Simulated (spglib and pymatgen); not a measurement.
# YbO in Fm-3m

Space group Fm-3m (No. 225); a = b = c = 4.749 Å, α = β = γ = 90.00°

```
atom  site  symmetry       x       y       z
----  ----  --------  ------  ------  ------
Yb      4a      m-3m  0.0000  0.0000  0.0000
O       4b      m-3m  0.5000  0.5000  0.5000
```

In a 2×2×2 supercell of the conventional cell, repeated periodically, the Yb atom at (0.0000, 0.0000, 0.0000) of the first cell is removed; no atom relaxes.

Problem. Which space group has the crystal after this change?

Solution. Cubic, point group m-3m (order 48, from 48), Pearson symbol cP63. (No energy is implied.) Sites in one of the equivalent settings:

Space group Pm-3m (No. 221); a = b = c = 9.498 Å, α = β = γ = 90.00°

| atom | site | symmetry | x | y | z |
|---|---|---|---|---|---|
| Yb | 3d | 4/mm.m | 0.0000 | 0.0000 | 0.5000 |
| Yb | 3c | 4/mm.m | 0.0000 | 0.5000 | 0.5000 |
| Yb | 1b | m-3m | 0.5000 | 0.5000 | 0.5000 |
| O | 6e | 4m.m | 0.0000 | 0.0000 | 0.2500 |
| O | 12h | mm2.. | 0.0000 | 0.2500 | 0.5000 |
| O | 6f | 4m.m | 0.2500 | 0.5000 | 0.5000 |
| Yb | 12i | m.m2 | 0.0000 | 0.2500 | 0.2500 |
| Yb | 12j | m.m2 | 0.2500 | 0.2500 | 0.5000 |
| O | 8g | .3m | 0.2500 | 0.2500 | 0.2500 |

The structure is the DFT-relaxed one (GGA, GGA+U or r2SCAN) of Materials Project entry mp-1216. Analysis: spglib and pymatgen, 0.01 Å.
